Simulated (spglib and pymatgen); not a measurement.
# Ga$_{9}$Ir$_{2}$ in P2₁/c

Space group P2₁/c (No. 14); a = 6.420 Å, b = 6.408 Å, c = 8.802 Å, α = 90.00°, β = 93.09°, γ = 90.00°

| atom | site | symmetry | x | y | z |
|---|---|---|---|---|---|
| Ga | 2a | -1 | 0.0000 | 0.0000 | 0.0000 |
| Ga | 4e | 1 | 0.6033 | 0.4949 | 0.2263 |
| Ga | 4e | 1 | 0.1034 | 0.2878 | 0.2211 |
| Ga | 4e | 1 | 0.3910 | 0.3066 | 0.4979 |
| Ga | 4e | 1 | 0.2136 | 0.6016 | 0.0416 |
| Ir | 4e | 1 | 0.7393 | 0.1292 | 0.1685 |

Q: Do the factor-group analysis of the Γ-point phonons.

A: Point group 2/m, 22 atoms in the primitive cell, 66 modes. Γ = 15Ag + 15Bg + 18Au + 18Bu. Acoustic: Au + 2Bu. IR active: 17Au + 16Bu. Raman active: 15Ag + 15Bg. Silent: none. (Labels as in phonopy's character tables, standard setting.)

Coordinates from mp-1191262 of the Materials Project (computed, not measured). Analysis: spglib and pymatgen, 0.01 Å.
